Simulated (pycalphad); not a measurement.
Phase fractions of Zn-34.7Cr (at.%)

CALPHAD calculation (pycalphad, COST 507 light-alloy database (1999)), 1 atm. No gas phase is included, though pure Zn would boil below 1177 °C. The data set is of 1999 and partly superseded. Phase fractions are per mole of atoms. Kinetics are ignored, which matters at the lower temperatures.

```csv
T (°C),liquid,bcc,CRZN13
1177,0.793,0.207,-
1137,0.767,0.233,-
1097,0.747,0.253,-
1057,0.730,0.270,-
1017,0.717,0.283,-
977,0.706,0.294,-
937,0.697,0.303,-
897,0.689,0.311,-
857,0.682,0.318,-
817,0.677,0.323,-
777,0.672,0.328,-
737,0.668,0.332,-
697,0.665,0.335,-
657,0.662,0.338,-
617,0.660,0.340,-
577,0.658,0.342,-
537,0.657,0.343,-
497,0.656,0.344,-
457,-,0.297,0.703
417,-,0.297,0.703
377,-,0.297,0.703
337,-,0.297,0.703
297,-,0.297,0.703
257,-,0.297,0.703
217,-,0.297,0.703
177,-,0.297,0.703
137,-,0.297,0.703
97,-,0.297,0.703
```

Database names, with the compositions (at.%) that they take in these runs: CRZN13: Zn 93 Cr 7.
